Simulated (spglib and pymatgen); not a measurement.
```
CELL_PARAMETERS angstrom
      0.00000     5.57814     5.57814
      5.57814     0.00000     5.57814
      5.57814     5.57814     0.00000
ATOMIC_POSITIONS crystal
  Rb 0.75000 0.75000 0.75000
  Rb 0.25000 0.25000 0.25000
  Na 0.50000 0.50000 0.50000
  Sc 0.00000 0.00000 0.00000
  Br 0.76158 0.23842 0.23842
  Br 0.23842 0.76158 0.76158
  Br 0.23842 0.76158 0.23842
  Br 0.76158 0.23842 0.76158
  Br 0.23842 0.23842 0.76158
  Br 0.76158 0.76158 0.23842
```

Task: Give the reciprocal lattice vectors (with 2π) and the volume of the Brillouin zone.

Result: rows in 1/Å:
```
-0.5632   0.5632   0.5632
 0.5632  -0.5632   0.5632
 0.5632   0.5632  -0.5632
```

Zone volume 0.7146 Å⁻³.

Task: Reduce the Γ-centred 5×5×5 Monkhorst–Pack mesh by symmetry and time reversal: how many points are left?

Result: 10 of 125.

Coordinates from mp-1114016 of the Materials Project (computed, not measured). By spglib and pymatgen, symprec 0.01 Å.
